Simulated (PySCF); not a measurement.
Gas-phase reaction: CH3CF3 + CH3 → 3 CH2F

Computed with PySCF and rigid-rotor harmonic-oscillator thermochemistry at 1 bar. † marks an energy on the PBE0/def2-TZVP geometry and frequencies. MP2 and CCSD(T) freeze the core. Open shells (unrestricted): CH3 (multiplicity 2), CH2F (multiplicity 2); the rest are closed-shell singlets. B3LYP is the form with VWN-RPA correlation. CH2F: computed as isolated molecules; such fragments, hydroxides, amides, oligomers or adducts are transient or little studied in the gas. MP2 isn't extrapolated to the basis-set limit. CCSD(T) isn't extrapolated to the basis-set limit.

B3LYP/def2-TZVP† gives ΔH°(298 K) = 471 kJ.

Task: What do CCSD(T)/def2-TZVPP†, HF/def2-TZVP†, MP2/def2-TZVPP† give?

Result: CCSD(T)/def2-TZVPP†: 512 kJ; HF/def2-TZVP†: 403 kJ; MP2/def2-TZVPP†: 532 kJ. For scale, ΔH°(298 K) is 471 kJ at this level, 518 kJ at ωB97M-V/def2-TZVP†, and runs from 403 to 570 kJ over the 20 levels computed.
